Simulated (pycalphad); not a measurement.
An equivalent pycalphad script:

```python
from pycalphad import Database, equilibrium, calculate, variables as v
import numpy as np
db = Database('COST507.tdb')
comps = ['MG', 'AL', 'CU', 'VA']
phases = ['ALCU_DELTA', 'ALCU_EPSILON', 'ALCU_ETA', 'ALCU_PRIME', 'ALCU_THETA', 'ALCU_ZETA', 'ALMG_BETA', 'ALMG_EPS', 'ALMG_GAMMA', 'BCC_A2', 'CUMG2', 'FCC_A1', 'GAMMA_D83', 'GAMMA_H', 'HCP_A3', 'LAVES_C15', 'LAVES_C36', 'LIQUID', 'QPHASE', 'SPHASE', 'TAU', 'VPHASE']
eq = equilibrium(db, comps, phases, {v.X('AL'): 0.0566, v.X('CU'): 0.005, v.T: np.arange(1050, 349, -20), v.P: 101325, v.N: 1}, output=['HM', 'SM'])
```

All values are pycalphad results on the COST 507 light-alloy database (1999) (1 atm), not direct measurements. These are 1990s assessments: newer ones move some temperatures and phases. Phase fractions are per mole of atoms. Kinetics are ignored, which matters at the lower temperatures.

Results at three of the temperatures:

```
T = 1030.00 K, P = 101325 Pa, N = 1 mol of atoms
G = -51421 J/mol, H = 29226 J/mol, S = 78.30 J/(mol K)  (SER reference)
chemical potentials (J/mol): Mg -49913, Al -70649, Cu -116807
phase             fraction      x(Mg)      x(Al)      x(Cu)
LIQUID              1.0000     0.9384     0.0566     0.0050
```

```
T = 850.00 K, P = 101325 Pa, N = 1 mol of atoms
G = -38039 J/mol, H = 17923 J/mol, S = 65.84 J/(mol K)  (SER reference)
chemical potentials (J/mol): Mg -36980, Al -50960, Cu -90468
phase             fraction      x(Mg)      x(Al)      x(Cu)
HCP_A3              0.6692     0.9708     0.0292   2.62e-05
LIQUID              0.3308     0.8729     0.1121     0.0151
```

```
T = 430.00 K, P = 101325 Pa, N = 1 mol of atoms
G = -15296 J/mol, H = 3018 J/mol, S = 42.59 J/(mol K)  (SER reference)
chemical potentials (J/mol): Mg -14760, Al -19002, Cu -74025
phase             fraction      x(Mg)      x(Al)      x(Cu)
HCP_A3              0.9137     0.9818     0.0182   1.38e-10
TAU                 0.0498     0.4001     0.4996     0.1003
ALMG_GAMMA          0.0364     0.5863     0.4137       none
```

Changes of the phase set, refined by bisection:

```csv
T (K),phases above,phases below
887.5,LIQUID,HCP_A3 + LIQUID
763.4,HCP_A3 + LIQUID,HCP_A3 + LAVES_C36 + LIQUID
754.8,HCP_A3 + LAVES_C36 + LIQUID,HCP_A3 + LAVES_C36
686.8,HCP_A3 + LAVES_C36,HCP_A3 + LAVES_C36 + QPHASE
674.6,HCP_A3 + LAVES_C36 + QPHASE,HCP_A3 + QPHASE
560.7,HCP_A3 + QPHASE,HCP_A3 + QPHASE + TAU
532.4,HCP_A3 + QPHASE + TAU,HCP_A3 + TAU
495.3,HCP_A3 + TAU,ALMG_GAMMA + HCP_A3 + TAU
```

Database names, with the compositions (at.%) that they take in these runs: LAVES_C36: Al 36 Mg 33 Cu 30; QPHASE: Al 44 Mg 38 Cu 19; TAU: Al 48-50 Mg 40 Cu 10; ALMG_GAMMA: Mg 59 Al 41. HCP_A3 is hcp. An entry "none" or "no" means that the model of the phase leaves that element out.
